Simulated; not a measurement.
A user runs the unnamed code on Cr3Cu (Fm-3m, 4 atoms in the cell) and asks whether the run is sound. The aim is a self-consistent single point with DFT, PBE, plane waves, default PAW files.

This input was run:

Input for the unnamed code:
```yaml
# Cr3Cu
crystal:
  lattice:
    - [0.00000000, 3.08660000, 3.08660000]
    - [3.08660000, 0.00000000, 3.08660000]
    - [3.08660000, 3.08660000, 0.00000000]
  atoms:
    - { symbol: Cu, position_ang: [0.00000000, 0.00000000, 0.00000000] }
    - { symbol: Cr, position_ang: [3.08660000, 3.08660000, 3.08660000], spin: 3.0 }
    - { symbol: Cr, position_ang: [1.54330000, 1.54330000, 1.54330000], spin: 3.0 }
    - { symbol: Cr, position_ang: [4.62990000, 4.62990000, 4.62990000], spin: 3.0 }
basis:
  ecutwfc: 420.0
  ecutrho_ratio: 2
kpoints:
  mp_grid: { grid: [9, 9, 9] }
hamiltonian:
  xc: pbe
  pseudopotentials: { kind: paw }
magnetization:
  spin_polarized: true
scf:
  occupations: { method: gaussian, width: 0.1 }
output:
  forces: true
  eigenvalues: true
  stress: true
```

Output, abridged:

```
WARN basis.ecutrho_ratio = 2 (ecutrho = 840 eV) is below the records' recommended cutoff
settings of this run that can trade accuracy for cost: basis.ecutrho_ratio < 4. Do not mix this run's numbers with those of runs without the same settings …
WARN dft: RAYON_NUM_THREADS=1 ignored (pool sized by the plan → 1); use --threads N
Pseudopotentials: kind: paw
Pseudopotential: Cu, paw, valence charge 19
Pseudopotential: Cr, paw, valence charge 14
Crystal: 4 atoms, lattice volume = 58.813 Å³
Basis set: ecut = 420 eV, 1139 PW (Γ), exchange–correlation on 60×60×60 points (8 copies of the dense FFT grid, shifted against one another)
Bands: 42, of which v1, the nominal top of the filled ones, is band 31 counted from 1 (30 counted from 0)
Symmetry: 48 space group operations
Space group: Fm-3m (ITA 225), of the structure as read, at distance tolerance 3.9e-5 Å
Magnetic group: BNS 225.116 (UNI 1618), of the structure as read, at distance tolerance 3.9e-5 Å
k-points: 35 of 729
Initial density: superposition of atomic densities (chi_scale 0.1, normalization cell)
Starting moments: Σ|m| = 9 μB on 3 of 4 sites
Initial wavefunctions: pseudopotential atomic-orbital guess
Eigensolver: davidson
Functional: x = pbe(κ = 0.804, μ = 0.2195149727645171), c = pbe(β = 0.06672455060314922)
SCF iter   1: F=—  HF=-16763.549382 eV  |F-HF|=—  |Δ(HF+E_count)|=         —  Δρ=2.30e-1 (↑2.30e-1 ↓1.62e-1)  dr2=3.39e1  dr2_m=1.10e1  M=2.620 μB ∫|m|=3.061 μB  β_m=0.30  ethr=3.10e-3  ⟨swp⟩=4.1  Hψ=8618  notcnv=0
Mixer restart at iter 1: flushing history
all-band conjugate gradients solve this SCF's bands
preconditioner: auto → Kerker (q_TF=auto, 2.745 Å⁻¹)
   [... lines left out ...]
SCF iter  15: F=—  HF=-16756.710731 eV  |F-HF|=—  |Δ(HF+E_count)|=   2.65e-8  Δρ=1.03e-5 (↑6.67e-6 ↓1.03e-5)  dr2=1.25e-7  dr2_m=4.83e-9  M=4.093 μB ∫|m|=9.258 μB  β_m=0.79  ethr=9.92e-11  ⟨swp⟩=2.0  Hψ=3957  notcnv=0  defer=206
SCF iter  16: F=-16756.710731 eV  HF=-16756.710731 eV  |F-HF|=2.44e-10  |Δ(HF+E_count)|=   1.70e-8  Δρ=6.84e-7 (↑6.41e-7 ↓6.84e-7)  dr2=6.65e-10  dr2_m=5.50e-11  M=4.093 μB ∫|m|=9.258 μB  ethr=9.92e-11  ⟨swp⟩=7.1  Hψ=10806  notcnv=0
SCF 1 converged in 16 iterations: F = -16756.710731 eV  dr2 = 6.65e-10
WARN: the starting moments were not kept: 1 of 3 ended reversed and 2 kept their direction, counting a site from 0.1 μB …
   [... lines left out ...]
Absolute magnetization: 9.2583 μB (∫|ρ↑−ρ↓|, with the PAW one-centre terms)
Free energy (F): -16756.710731 eV
Fermi energy:    14.220237 eV
   [... lines left out ...]
  P = ⅓ Tr σ = -11.5768 GPa (-115.768 kbar)
  The stress holds the Pulay correction, which leaves out the density cutoff's part. Without it, at fixed plane waves, as pw.x and ABINIT print it …
settings of this run that can trade accuracy for cost: basis.ecutrho_ratio < 4. Do not mix this run's numbers with those of runs without the same settings …
```

Is this run sound? If not, what is wrong?

The run is not sound. The fault is a density cutoff or grid that is too coarse. The charge density holds wave vectors up to twice those of the orbitals (four times the energy cutoff), and augmentation charges need more still. To fix it, restore the density cutoff. The run converged in 16 iterations without an error; against the sound input the free energy falls by 4.1 meV/atom, the pressure goes from -11.90 to -11.58 GPa and the size of the net moment stays at 1.02 μB/atom. The full log also holds (shortened here): “WARN basis.ecutrho_ratio = 2 (ecutrho = 840 eV) is below the records' recommended cutoff”. At a fixed set of plane waves, without the program's Pulay estimate, the pressure is -11.63 GPa against -11.95 GPa.

The sound input it was made from differs as follows (other fixes are possible):
```diff
-  ecutrho_ratio: 2
```

With that input, the run converged in 16 iterations: free energy E − TS (on the zero of these files) -16756.6944 eV; Fermi level (on the code's own zero) 14.22 eV; pressure -11.90 GPa; size of the cell's spin moment 4.09 μB (DFT, PBE, plane waves, default PAW files).

On the sound input: the starting cell was generated: these elements placed on a structure prototype, without a prior relaxation; it need not be a known phase or ordering of this composition. Its lattice was rescaled by a random factor within 2.5 % of one. The magnetic order is the one reached from the typed start; others were not searched systematically. The program warned that a starting moment was not kept. With a pressure of about -12 GPa the cell is away from its equilibrium volume at this level. The unnamed code's pressure includes its estimate of the finite-basis (Pulay) stress.
